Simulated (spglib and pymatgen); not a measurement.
Space group R3m, hexagonal axes (No. 160); a = b = 3.6726 Å, c = 15.1946 Å, α = β = 90.00°, γ = 120.00°

```
atom  site  symmetry       x       y       z
----  ----  --------  ------  ------  ------
Na      3a        3m  0.0000  0.0000  0.5052
C       3a        3m  0.0000  0.0000  0.0008
N       3a        3m  0.0000  0.0000  0.9222
O       3a        3m  0.0000  0.0000  0.0818
```

Question: Do the factor-group analysis of the Γ-point phonons.

Answer: Point group 3m, 4 atoms in the primitive cell, 12 modes. Γ = 4A1 + 4E. Acoustic: A1 + E. IR active: 3A1 + 3E. Raman active: 3A1 + 3E. Silent: none. (Labels as in phonopy's character tables, standard setting.)

Coordinates from mp-546500 of the Materials Project (computed, not measured). By spglib and pymatgen, symprec 0.01 Å.
